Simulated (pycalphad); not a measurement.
Source of the numbers: pycalphad with the COST 507 light-alloy database (1999); pressure 1 atm. The database dates from 1999; later assessments differ in places, in temperatures and in the compounds included. Diffusion is slow at the low end, where real alloys seldom reach equilibrium.

Molar enthalpy of Ti-7.8Al (at.%) in equilibrium (SER reference):

```json
[
 {"T (°C)": "1827", "H (kJ/mol)": "69.78", "phases": "liquid"},
 {"T (°C)": "1752", "H (kJ/mol)": "66.39", "phases": "liquid"},
 {"T (°C)": "1677", "H (kJ/mol)": "47.99", "phases": "bcc"},
 {"T (°C)": "1602", "H (kJ/mol)": "45.22", "phases": "bcc"},
 {"T (°C)": "1527", "H (kJ/mol)": "42.53", "phases": "bcc"},
 {"T (°C)": "1452", "H (kJ/mol)": "39.92", "phases": "bcc"},
 {"T (°C)": "1377", "H (kJ/mol)": "37.37", "phases": "bcc"},
 {"T (°C)": "1302", "H (kJ/mol)": "34.89", "phases": "bcc"},
 {"T (°C)": "1227", "H (kJ/mol)": "32.47", "phases": "bcc"},
 {"T (°C)": "1152", "H (kJ/mol)": "30.10", "phases": "bcc"},
 {"T (°C)": "1077", "H (kJ/mol)": "27.78", "phases": "bcc"},
 {"T (°C)": "1002", "H (kJ/mol)": "25.51", "phases": "bcc"},
 {"T (°C)": "927", "H (kJ/mol)": "19.04", "phases": "hcp"},
 {"T (°C)": "852", "H (kJ/mol)": "16.47", "phases": "hcp"},
 {"T (°C)": "777", "H (kJ/mol)": "13.95", "phases": "hcp"},
 {"T (°C)": "702", "H (kJ/mol)": "11.48", "phases": "hcp"},
 {"T (°C)": "627", "H (kJ/mol)": "9.06", "phases": "hcp"},
 {"T (°C)": "552", "H (kJ/mol)": "6.69", "phases": "hcp"},
 {"T (°C)": "477", "H (kJ/mol)": "4.37", "phases": "hcp"},
 {"T (°C)": "402", "H (kJ/mol)": "2.11", "phases": "hcp"},
 {"T (°C)": "327", "H (kJ/mol)": "-0.09", "phases": "hcp"},
 {"T (°C)": "252", "H (kJ/mol)": "-2.24", "phases": "hcp"}
]
```

Cooling from 1752 °C to 1677 °C, across the freezing range, releases 18.4 kJ/mol, or 398 J/g. The slope is 45 J/(mol K) in the liquid and 37 J/(mol K) just below the solidus, where it includes any heat of precipitation. Liquidus 1695 °C, solidus 1692 °C. Changes were sought between steps of 75 K, so a narrower field can be missed.
